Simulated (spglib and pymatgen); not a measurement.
**KGd(WO$_{4}$)$_{2}$ in C2/c**

```cif
data_Gd4K4O32W8
_chemical_formula_sum 'K4 Gd4 W8 O32'
_space_group_name_H-M_alt 'C2/c'
_space_group_IT_number 15
_space_group_name_Hall '-C 2yc'
_cell_length_a 10.99233
_cell_length_b 10.72418
_cell_length_c 7.49448
_cell_angle_alpha 90.000
_cell_angle_beta 130.390
_cell_angle_gamma 90.000
loop_
_atom_site_label
_atom_site_type_symbol
_atom_site_symmetry_multiplicity
_atom_site_Wyckoff_symbol
_atom_site_fract_x
_atom_site_fract_y
_atom_site_fract_z
_atom_site_occupancy
K1 K 4 e 0.00000 0.70793 0.25000 1
Gd1 Gd 4 e 0.00000 0.27529 0.25000 1
W1 W 8 f 0.19565 0.00453 0.21851 1
O1 O 8 f 0.13187 0.41115 0.18622 1
O2 O 8 f 0.01894 0.10959 0.46937 1
O3 O 8 f 0.28376 0.15527 0.37305 1
O4 O 8 f 0.31148 0.43541 0.05609 1
```

### Question
Decompose the zone-centre vibrations into irreducible representations and say which are IR or Raman active.

### Answer
Point group 2/m, 24 atoms in the primitive cell, 72 modes. Γ = 17Ag + 19Bg + 17Au + 19Bu. Acoustic: Au + 2Bu. IR active: 16Au + 17Bu. Raman active: 17Ag + 19Bg. Silent: none. (Labels as in phonopy's character tables, standard setting.)

The structure is the DFT-relaxed one (GGA, GGA+U or r2SCAN) of Materials Project entry mp-505647. Analysis: spglib and pymatgen, 0.01 Å.
